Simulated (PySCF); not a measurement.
Gas-phase reaction: 4 H3SiGeH3 + H2 ⇌ 4 GeH4 + 2 Si2H5

Energies from PySCF, thermal terms from the rigid-rotor harmonic-oscillator model, ideal gas at 1 bar. † marks an energy on the PBE0/def2-TZVP geometry and frequencies; other levels use their own. CCSD(T) freezes the core. Open shells (unrestricted): Si2H5 (multiplicity 2); the rest are closed-shell singlets. Ge: all electrons, no relativistic terms. Si2H5: computed as isolated molecules; such fragments, hydroxides, amides, oligomers or adducts are transient or little studied in the gas. CCSD(T) isn't extrapolated to the basis-set limit; its ΔH°(298 K) is 293.4 kJ in def2-SVP and 329.9 kJ in def2-TZVPP. The harmonic model lacks anharmonicity and excited electronic states, which grow with temperature; levels with a mode under 35 cm⁻¹ are left out. Internal rotation in H3SiGeH3, Si2H5 is treated as a harmonic vibration of one conformer, which makes the entropy rough.

ΔH° and ΔS° at 298 K: BLYP/def2-TZVP† 304 kJ, 152 J/K; CCSD(T)/def2-TZVPP† 330 kJ, 152 J/K; HF/def2-TZVP† 227 kJ, 152 J/K; M06-2X/def2-TZVP† 323 kJ, 152 J/K; PBE0/def2-TZVP 319 kJ, 152 J/K.

Problem. With the heat capacities included, give log10 K (1 bar) at 800, 1000, 1200, 1600, 1800 K from BLYP/def2-TZVP†, CCSD(T)/def2-TZVPP†, HF/def2-TZVP†, M06-2X/def2-TZVP†, PBE0/def2-TZVP.

Solution. 
```json
[
 {"T (K)": "800", "BLYP/def2-TZVP†": "-12.5", "CCSD(T)/def2-TZVPP†": "-14.2", "HF/def2-TZVP†": "-7.4", "M06-2X/def2-TZVP†": "-13.7", "PBE0/def2-TZVP": "-13.5"},
 {"T (K)": "1000", "BLYP/def2-TZVP†": "-8.7", "CCSD(T)/def2-TZVPP†": "-10.1", "HF/def2-TZVP†": "-4.7", "M06-2X/def2-TZVP†": "-9.7", "PBE0/def2-TZVP": "-9.5"},
 {"T (K)": "1200", "BLYP/def2-TZVP†": "-6.2", "CCSD(T)/def2-TZVPP†": "-7.4", "HF/def2-TZVP†": "-2.9", "M06-2X/def2-TZVP†": "-7.1", "PBE0/def2-TZVP": "-6.9"},
 {"T (K)": "1600", "BLYP/def2-TZVP†": "-3.2", "CCSD(T)/def2-TZVPP†": "-4.1", "HF/def2-TZVP†": "-0.7", "M06-2X/def2-TZVP†": "-3.9", "PBE0/def2-TZVP": "-3.7"},
 {"T (K)": "1800", "BLYP/def2-TZVP†": "-2.3", "CCSD(T)/def2-TZVPP†": "-3.0", "HF/def2-TZVP†": "0.0", "M06-2X/def2-TZVP†": "-2.8", "PBE0/def2-TZVP": "-2.7"}
]
```
